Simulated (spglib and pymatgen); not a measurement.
Film: Zr3Mn8Al, P3m1 (No. 156), a = b = 5.2411 Å, c = 8.2845 Å, α = β = 90.00°, γ = 120.00°.

Substrate: Cu, Fm-3m (No. 225), a = b = c = 3.5774 Å, α = β = γ = 90.00°; face (110).

How well do low-index faces of Zr3Mn8Al match Cu (110)? Give a small common cell within about 3 % in length and 1 % in angle.

This is not unique; one that fits is lattice matching after Zur and McGill, cells up to 250 Å², about 3 % in length and 1 % in angle, strain as put on the film; geometry alone, chemistry at the interface ignored.

| film face | film meshes | substrate meshes | area (Å²) | side 1 (Å) | side 2 (Å) | angle (°) | strain 1 (%) | strain 2 (%) |
|---|---|---|---|---|---|---|---|---|
| (001) | 8 | 21 | 190.0 | 10.73 | 17.71 | 90.0 | +2.4 | -2.5 |
| (100) | none | – | – | – | – | – | – | – |
| (110) | none | – | – | – | – | – | – | – |
| (012) | 2 | 15 | 135.7 | 10.73 | 12.65 | 90.0 | +2.4 | +2.9 |

Cu: Structure: Materials Project mp-30, relaxed with DFT.

The structure is the DFT-relaxed one (GGA, GGA+U or r2SCAN) of Materials Project entry mp-1215704. (spglib and pymatgen; tolerance 0.01 Å.)
